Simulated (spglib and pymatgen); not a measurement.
Space group P2₁/c (No. 14); a = 7.462 Å, b = 7.195 Å, c = 15.063 Å, α = 90.00°, β = 119.38°, γ = 90.00°

| atom | site | symmetry | x | y | z |
|---|---|---|---|---|---|
| Na | 4e | 1 | 0.0603 | 0.0273 | 0.2856 |
| Na | 4e | 1 | 0.2712 | 0.9964 | 0.1102 |
| Na | 4e | 1 | 0.3082 | 0.4959 | 0.1017 |
| Al | 4e | 1 | 0.6623 | 0.1411 | 0.0803 |
| Se | 4e | 1 | 0.3454 | 0.3020 | 0.4267 |
| Se | 4e | 1 | 0.6546 | 0.2412 | 0.2269 |
| Se | 4e | 1 | 0.0507 | 0.7558 | 0.4271 |

Question: Generate every atomic position in the conventional cell.

Answer: 28 atoms, in fractional coordinates:

```tsv
atom	x	y	z
Na	0.0603	0.0273	0.2856
Na	0.0603	0.4727	0.7856
Na	0.9397	0.5273	0.2144
Na	0.9397	0.9727	0.7144
Na	0.2712	0.5036	0.6102
Na	0.2712	0.9964	0.1102
Na	0.7288	0.0036	0.8898
Na	0.7288	0.4964	0.3898
Na	0.3082	0.0041	0.6017
Na	0.3082	0.4959	0.1017
Na	0.6918	0.5041	0.8983
Na	0.6918	0.9959	0.3983
Al	0.3377	0.6411	0.4197
Al	0.3377	0.8589	0.9197
Al	0.6623	0.1411	0.0803
Al	0.6623	0.3589	0.5803
Se	0.3454	0.1980	0.9267
Se	0.3454	0.3020	0.4267
Se	0.6546	0.6980	0.5733
Se	0.6546	0.8020	0.0733
Se	0.3454	0.7412	0.2731
Se	0.3454	0.7588	0.7731
Se	0.6546	0.2412	0.2269
Se	0.6546	0.2588	0.7269
Se	0.0507	0.7442	0.9271
Se	0.0507	0.7558	0.4271
Se	0.9493	0.2442	0.5729
Se	0.9493	0.2558	0.0729
```

Coordinates from mp-9682 of the Materials Project (computed, not measured). Analysis: spglib and pymatgen, 0.01 Å.
